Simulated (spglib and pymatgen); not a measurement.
**SrCaLaBiO6 in Pc**

Space group Pc (No. 7); a = 5.907 Å, b = 6.129 Å, c = 10.357 Å, α = γ = 90.00°, β = 124.69°

```csv
atom,site,symmetry,x,y,z
Sr,2a,1,0.7636,0.2004,0.2517
Ca,2a,1,0.4988,0.2438,0.5003
La,2a,1,0.2326,0.6895,0.2513
Bi,2a,1,0.9986,0.2477,0.0001
O,2a,1,0.8935,0.0494,0.5630
O,2a,1,0.1298,0.4677,0.4367
O,2a,1,0.7676,0.4463,0.0555
O,2a,1,0.2378,0.0706,0.9388
O,2a,1,0.3410,0.3039,0.2391
O,2a,1,0.6367,0.2067,0.7635
```

Q: List all atoms of the conventional cell.

A: 20 atoms, in fractional coordinates:

```
atom       x       y       z
----  ------  ------  ------
Sr    0.7636  0.2004  0.2517
Sr    0.7636  0.7996  0.7517
Ca    0.4988  0.2438  0.5003
Ca    0.4988  0.7562  0.0003
La    0.2326  0.3105  0.7513
La    0.2326  0.6895  0.2513
Bi    0.9986  0.2477  0.0001
Bi    0.9986  0.7523  0.5001
O     0.8935  0.0494  0.5630
O     0.8935  0.9506  0.0630
O     0.1298  0.4677  0.4367
O     0.1298  0.5323  0.9367
O     0.7676  0.4463  0.0555
O     0.7676  0.5537  0.5555
O     0.2378  0.0706  0.9388
O     0.2378  0.9294  0.4388
O     0.3410  0.3039  0.2391
O     0.3410  0.6961  0.7391
O     0.6367  0.2067  0.7635
O     0.6367  0.7933  0.2635
```

The structure is the DFT-relaxed one (GGA, GGA+U or r2SCAN) of Materials Project entry mp-1519157. (spglib and pymatgen; tolerance 0.01 Å.)
